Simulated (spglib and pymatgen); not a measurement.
Space group P6₃/mmc (No. 194); a = b = 6.954 Å, c = 5.223 Å, α = β = 90.00°, γ = 120.00°

```csv
atom,site,symmetry,x,y,z
Sr,2c,-6m2,0.3333,0.6667,0.2500
Hg,6h,mm2,0.3123,0.1561,0.2500
```

**Question.** Decompose the zone-centre vibrations into irreducible representations and say which are IR or Raman active.

**Answer.** Point group 6/mmm, 8 atoms in the primitive cell, 24 modes. Γ = A1g + A2g + 2B1g + E1g + 3E2g + 2A2u + B1u + B2u + 3E1u + E2u. Acoustic: A2u + E1u. IR active: A2u + 2E1u. Raman active: A1g + E1g + 3E2g. Silent: A2g + 2B1g + B1u + B2u + E2u. (Labels as in phonopy's character tables, standard setting.)

The structure is the DFT-relaxed one (GGA, GGA+U or r2SCAN) of Materials Project entry mp-1080552. (spglib and pymatgen; tolerance 0.01 Å.)
